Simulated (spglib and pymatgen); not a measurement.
## La3GaBr3 in Pm-3m

```cif
data_Br3GaLa3
_chemical_formula_sum 'La3 Ga1 Br3'
_space_group_name_H-M_alt 'Pm-3m'
_space_group_IT_number 221
_space_group_name_Hall '-P 4 2 3'
_cell_length_a 6.13658
_cell_length_b 6.13658
_cell_length_c 6.13658
_cell_angle_alpha 90.000
_cell_angle_beta 90.000
_cell_angle_gamma 90.000
loop_
_atom_site_label
_atom_site_type_symbol
_atom_site_symmetry_multiplicity
_atom_site_Wyckoff_symbol
_atom_site_fract_x
_atom_site_fract_y
_atom_site_fract_z
_atom_site_occupancy
La1 La 3 c 0.00000 0.50000 0.50000 1
Ga1 Ga 1 b 0.50000 0.50000 0.50000 1
Br1 Br 3 d 0.00000 0.00000 0.50000 1
```

Q: Do the factor-group analysis of the Γ-point phonons.

A: Point group m-3m, 7 atoms in the primitive cell, 21 modes. Γ = 5T1u + 2T2u. Acoustic: T1u. IR active: 4T1u. Raman active: none. Silent: 2T2u. (Labels as in phonopy's character tables, standard setting.)

Q: Which tensor components does the point group allow?

A: 
| Property | Value |
|---|---|
| Point group | m-3m |
| Centre of inversion | yes |
| Chiral (Sohncke) group | no |
| Spontaneous polarisation | forbidden |
| Dielectric tensor | 1 independent; non-zero ε11, ε22, ε33 |
| Piezoelectric tensor | all zero |
| Elastic tensor | 3 independent; non-zero C11, C12, C13, C22, C23, C33, C44, C55, C66 |

(Cartesian frame: a along x, b in the xy plane; Voigt indices.)

Coordinates from mp-30207 of the Materials Project (computed, not measured). Analysis: spglib and pymatgen, 0.01 Å.
